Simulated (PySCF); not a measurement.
Gas-phase reaction: 2 Al(CH3)2Cl + 2 CHCl = 2 AlHCl2 + 3 C2H4

Method: PySCF energies plus ideal-gas RRHO corrections (1 bar). † marks an energy on the PBE0/def2-TZVP geometry and frequencies; other levels use their own. MP2 freezes the core. 6-31G* has spherical d functions here. All species are closed-shell singlets. B3LYP is the form with VWN-RPA correlation. Al(CH3)2Cl, AlHCl2: computed as isolated molecules; such fragments, hydroxides, amides, oligomers or adducts are transient or little studied in the gas. MP2 isn't extrapolated to the basis-set limit.

PBE/def2-TZVP† gives ΔH°(298 K) = -668 kJ.

Q: What do B3LYP/6-31G*, BLYP/def2-TZVP†, MP2/def2-SVP† give?

A: B3LYP/6-31G*: -709 kJ; BLYP/def2-TZVP†: -698 kJ; MP2/def2-SVP†: -773 kJ. For scale, ΔH°(298 K) is -668 kJ at this level, -674 kJ at ωB97M-V/def2-TZVP†, and runs from -773 to -665 kJ over the 19 levels computed.
